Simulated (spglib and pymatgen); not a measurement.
Cs$_{2}$OsBrClF$_{4}$ structure problem

An unreduced description of a crystal follows.

```xyz
9
Lattice="7.0929 9.4569 -3.4280 7.0653 0.5719 5.0896 10.3495 4.6920 0.0676" Properties=species:S:1:pos:R:3 pbc="T T T"
Br    17.7477    13.9013    -2.8013
Cl    21.6817    14.2197     0.0326
Cs    16.3759    11.8631    -0.0955
Cs    12.8432    11.5772    -2.6404
F     12.7992     6.5450     1.7309
F      9.3310     7.4387    -1.0360
F     17.6549     9.5895     2.1291
F     11.5406     4.9661     3.6555
Os    19.7768    14.0655    -1.3396
```

Task: Determine the space group and list the independent atoms.

Result: Tetragonal, point group 4mm, Pearson symbol tI18; the primitive cell holds 9 atoms. Sites, in one of the equivalent choices of origin:

Space group I4mm (No. 107); a = b = 7.2789 Å, c = 8.7264 Å, α = β = γ = 90.00°

```tsv
atom	site	symmetry	x	y	z
Cs	4b	2mm.	0.0000	0.5000	0.2487
Os	2a	4mm	0.0000	0.0000	0.9997
Br	2a	4mm	0.0000	0.0000	0.2869
Cl	2a	4mm	0.0000	0.0000	0.7301
F	8c	..m	0.3084	0.3084	0.4984
```

Structure: Materials Project mp-1229109, relaxed with DFT. Analysis: spglib and pymatgen, 0.01 Å.
